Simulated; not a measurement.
Consider RbZnBr2Cl (perovskite-derived) (P4/mmm).

```yaml
crystal:
  lattice:
    - [5.34540, 0.00000, 0.00000]
    - [0.00000, 5.34540, 0.00000]
    - [0.00000, 0.00000, 4.98124]
  atoms:
    - { symbol: Rb, position: [0.00000, 0.00000, 0.00000] }
    - { symbol: Zn, position: [0.50000, 0.50000, 0.50000] }
    - { symbol: Br, position: [0.50000, 0.00000, 0.50000] }
    - { symbol: Br, position: [0.00000, 0.50000, 0.50000] }
    - { symbol: Cl, position: [0.50000, 0.50000, 0.00000] }
```

The structure was relaxed with PBE. The runs that relaxed it are not among those shown. PAW set soft_2, made with PBE.

Gaps computed with an electronic-structure code without a self-energy: PBE 0.43 eV, r2SCAN 1.02 eV and HSE06 1.67 eV.

Estimate the G0W0@PBE gap with 4×4×4 mesh, 424 empty bands, screening to 120 eV, default PAW files.

About 2.26 eV: on its mesh the run moves the gap from 0.42 eV by +1.83 eV. Among the scalar-relativistic levels given, HSE06 is nearest (−0.59 eV). Bands and cutoff are finite, so the gap is not at the basis limit. The miss can reach some tenths of an eV and take either sign; the mesh is an error of its own. The 4×4×4 mesh is coarse for this cell (its supercell is 20 Å along the shortest edge). The RPA ε∞ on it, from the PBE start, is 4.44 and 5.77; such meshes misread the long-range screening, most where the gap is narrow. A d shell, filled or nearly so, lies near the gap. One-shot GW converges very slowly in bands there, not always from below, and on a semilocal start the gap tends to come out low; starts rich in exact exchange can overshoot instead. The many-body steps are scalar-relativistic: spin-orbit coupling is not in them. The program marks a band-edge row as in doubt, so the gap is less sure than its digits.

Wall times in the study that this comes from, which may hold more runs than are used here (RbZnBr2Cl, 5 atoms), all on 4 threads of Arm Neoverse V1, shared host:

| run | level | k-mesh | cutoff | empty bands | screening cutoff | frequencies | wall time |
| --- | --- | --- | --- | --- | --- | --- | --- |
| SCF and bands | PBE | 4×4×6 | 420 eV | – | – | – | 4.3 s |
| G0W0 | PBE | 4×4×4 | 420 eV | 424 | 120 eV | contour deformation | 6.6 min |
| SCF and bands | HSE06 | 4×4×4 | 420 eV | – | – | – | 61 s |
| SCF and bands | r2SCAN | 4×4×6 | 500 eV | – | – | – | 5.8 s |

[Paths, hosts, dates, memory and timing lines, banners, echoed tables and standing remarks are left out of the program output.]

[Logs are printed without paths, hosts, clocks, repeated set-up lines and the standing remarks that a program may print on its own settings, such as how far it seeks lower states.]

[Runs of the session that timed out or met a known fault of the program may be left out.]

[Cells called generated may have been cut or substituted from an entry of the Crystallography Open Database or the Materials Project.]

[Hosts, paths, dates, database ids (printed as entryN), source tags and the programs' standing remarks are cut or masked in the printed files.]
